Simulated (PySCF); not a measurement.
SMILES COC(=O)CCc1cccs1 (C₈H₁₀O₂S), GFN2-xTB optimised geometry.

```
21

C     -4.06    -3.85    -2.70
O     -3.09    -2.81    -2.58
C     -2.65    -2.56    -1.34
O     -3.00    -3.18    -0.37
C     -1.65    -1.42    -1.35
C     -0.90    -1.32    -0.02
C      0.03    -0.16     0.00
C      1.38    -0.16     0.00
C      1.94     1.14     0.00
C      1.00     2.11     0.00
S     -0.59     1.46    -0.01
H     -4.98    -3.57    -2.19
H     -4.23    -3.98    -3.77
H     -3.68    -4.77    -2.26
H     -0.96    -1.56    -2.18
H     -2.21    -0.50    -1.53
H     -1.64    -1.24     0.79
H     -0.33    -2.24     0.15
H      1.97    -1.06     0.00
H      3.00     1.33     0.00
H      1.13     3.18    -0.01
```

Density from PySCF 2.14.0 with PBE/def2-SVP at that geometry.

Minimum of the electron density along straight lines between bonded atoms, close to the bond critical point (lines longer than 1.1 times the sum of covalent radii, or with two minima, are not listed):

| bond | length / Å | ρ at the minimum / e bohr⁻³ | ∇²ρ there / e bohr⁻⁵ | position (fraction from the first atom) |
|---|---|---|---|---|
| C1–O2 | 1.422 | 0.247 | -0.36 | 0.35 |
| O2–C3 | 1.340 | 0.303 | -0.37 | 0.66 |
| C3–O4 | 1.201 | 0.418 | 0.37 | 0.33 |
| C3–C5 | 1.511 | 0.254 | -0.59 | 0.52 |
| C5–C6 | 1.531 | 0.237 | -0.51 | 0.51 |
| C6–C7 | 1.489 | 0.255 | -0.57 | 0.49 |
| C7–C8 | 1.359 | 0.320 | -0.78 | 0.51 |
| C8–C9 | 1.415 | 0.291 | -0.69 | 0.50 |
| C9–C10 | 1.355 | 0.322 | -0.79 | 0.49 |
| C7–S11 | 1.737 | 0.208 | -0.40 | 0.46 |
| C10–S11 | 1.721 | 0.213 | -0.44 | 0.47 |
| C1–H12 | 1.092 | 0.279 | -1.06 | 0.64 |
| C1–H13 | 1.087 | 0.283 | -1.09 | 0.64 |
| C1–H14 | 1.092 | 0.280 | -1.07 | 0.65 |
| C5–H15 | 1.091 | 0.274 | -1.00 | 0.63 |
| C5–H16 | 1.093 | 0.272 | -0.97 | 0.63 |
| C6–H17 | 1.093 | 0.275 | -1.00 | 0.64 |
| C6–H18 | 1.092 | 0.275 | -1.00 | 0.63 |
| C8–H19 | 1.076 | 0.281 | -1.05 | 0.63 |
| C9–H20 | 1.075 | 0.281 | -1.06 | 0.63 |
| C10–H21 | 1.072 | 0.283 | -1.09 | 0.64 |
